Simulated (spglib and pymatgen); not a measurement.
## NaMnPO4 structure problem

Space group Pnma (No. 62); a = 10.646 Å, b = 6.408 Å, c = 5.065 Å, α = β = γ = 90.00°

| atom | site | symmetry | x | y | z |
|---|---|---|---|---|---|
| Na | 4b | -1 | 0.0000 | 0.0000 | 0.5000 |
| Mn | 4c | .m. | 0.2170 | 0.2500 | 0.0162 |
| P | 4c | .m. | 0.1041 | 0.7500 | 0.0701 |
| O | 8d | 1 | 0.1719 | 0.5571 | 0.1998 |
| O | 4c | .m. | 0.0351 | 0.2500 | 0.8344 |
| O | 4c | .m. | 0.3874 | 0.2500 | 0.2659 |

List the strongest reflections for Cu Kα1 radiation (λ = 1.54056 Å).

Simulated powder pattern, Cu Kα1, λ = 1.54056 Å (kinematic, ideal powder, no thermal factors, no anomalous dispersion; the 30 strongest lines at most, above 1 %, up to 2θ = 90°):

| 2θ (°) | I/Imax (%) | hkl |
|---|---|---|
| 16.64 | 13 | (200) |
| 19.39 | 32 | (101) |
| 21.69 | 30 | (210) |
| 23.88 | 68 | (111) |
| 24.24 | 10 | (201) |
| 27.82 | 49 | (020) |
| 30.74 | 77 | (301) |
| 32.59 | 16 | (220) |
| 33.84 | 100 | (311) |
| 34.14 | 89 | (121) |
| 35.42 | 11 | (002) |
| 36.44 | 13 | (102) |
| 36.53 | 13 | (410) |
| 37.23 | 12 | (221) |
| 38.17 | 14 | (401) |
| 39.14 | 14 | (112) |
| 46.91 | 18 | (131) |
| 48.47 | 13 | (511) |
| 48.89 | 59 | (222) |
| 49.65 | 14 | (402) |
| 51.79 | 21 | (412) |
| 53.17 | 26 | (331) |
| 53.55 | 27 | (610) |
| 55.08 | 14 | (430) |
| 57.02 | 15 | (113)+(132) |
| 57.48 | 22 | (040) |
| 59.51 | 15 | (620) |
| 62.58 | 12 | (313)+(332) |
| 66.60 | 11 | (341) |
| 68.72 | 13 | (630) |

Structure: Materials Project mp-775855, relaxed with DFT. Worked out with spglib and pymatgen to 0.01 Å.
